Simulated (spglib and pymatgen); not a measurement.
This cell was written in a non-standard basis with a shifted origin.

```yaml
crystal:
  lattice:
    - [0.00000, 3.86142, 12.01411]
    - [-5.54374, 0.00000, 12.01411]
    - [5.54374, 3.86142, 12.01411]
  atoms:
    - { symbol: C, position: [0.68717, 0.04644, 0.90036] }
    - { symbol: C, position: [0.44991, 0.04644, 0.63762] }
    - { symbol: C, position: [0.25099, 0.74536, 0.83654] }
    - { symbol: C, position: [0.48825, 0.74536, 0.09928] }
    - { symbol: N, position: [0.20298, 0.08577, 0.88455] }
    - { symbol: N, position: [0.40664, 0.78856, 0.68089] }
    - { symbol: N, position: [0.08272, 0.70603, 0.00481] }
    - { symbol: N, position: [0.53152, 0.00324, 0.05601] }
    - { symbol: N, position: [0.73518, 0.70603, 0.85235] }
    - { symbol: N, position: [0.24620, 0.78856, 0.34133] }
    - { symbol: N, position: [0.69196, 0.00324, 0.39557] }
    - { symbol: N, position: [0.85544, 0.08577, 0.73209] }
    - { symbol: Pb, position: [0.21673, 0.51171, 0.87080] }
    - { symbol: Pb, position: [0.94835, 0.28009, 0.13918] }
    - { symbol: Pb, position: [0.72143, 0.28009, 0.86610] }
    - { symbol: Pb, position: [0.98981, 0.51171, 0.59772] }
```

What is the symmetry of this crystal? Give space group, standard cell and sites.

Orthorhombic, point group mmm, Pearson symbol oP16; the primitive cell holds 16 atoms. Sites, in one of the equivalent choices of origin:

Space group Pnma (No. 62); a = 5.544 Å, b = 3.861 Å, c = 12.014 Å, α = β = γ = 90.00°

```csv
atom,site,symmetry,x,y,z
Pb,4c,.m.,0.3865,0.2500,0.3658
C,4c,.m.,0.1186,0.2500,0.5995
N,4c,.m.,0.1738,0.7500,0.0601
N,4c,.m.,0.0802,0.7500,0.3573
```

Coordinates from mp-19727 of the Materials Project (computed, not measured). Worked out with spglib and pymatgen to 0.01 Å.
